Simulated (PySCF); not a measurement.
Gas-phase reaction: H3SiSiCl3 + 5 CH3CCl3 → 2 (CH3)3SiCl + 4 CCl4

Energies from PySCF, thermal terms from the rigid-rotor harmonic-oscillator model, ideal gas at 1 bar. † marks an energy on the PBE0/def2-TZVP geometry and frequencies; other levels use their own. 6-31G* has spherical d functions here. All species are closed-shell singlets. B3LYP is the form with VWN-RPA correlation. H3SiSiCl3: computed as isolated molecules; such fragments, hydroxides, amides, oligomers or adducts are transient or little studied in the gas. The harmonic model lacks anharmonicity and excited electronic states, which grow with temperature; levels with a mode under 35 cm⁻¹ are left out. Internal rotation in H3SiSiCl3, CH3CCl3, (CH3)3SiCl is treated as a harmonic vibration of one conformer, which makes the entropy rough.

ΔH° and ΔS° at 298 K: B3LYP/def2-TZVP† 97 kJ, -10 J/K; BLYP/def2-TZVP† 84 kJ, -10 J/K; HF/6-31G* 191 kJ, -7 J/K; HF/def2-TZVP† 151 kJ, -10 J/K.

Task: With the heat capacities included, give log10 K (1 bar) at 800, 1000, 1200, 1400, 2500 K from B3LYP/def2-TZVP†, BLYP/def2-TZVP†, HF/6-31G*, HF/def2-TZVP†.

Result: 
```csv
T (K),B3LYP/def2-TZVP†,BLYP/def2-TZVP†,HF/6-31G*,HF/def2-TZVP†
800,-6.5,-5.6,-12.5,-10.0
1000,-5.1,-4.4,-9.9,-8.0
1200,-4.2,-3.6,-8.1,-6.6
1400,-3.5,-3.0,-6.9,-5.6
2500,-1.8,-1.5,-3.5,-2.9
```
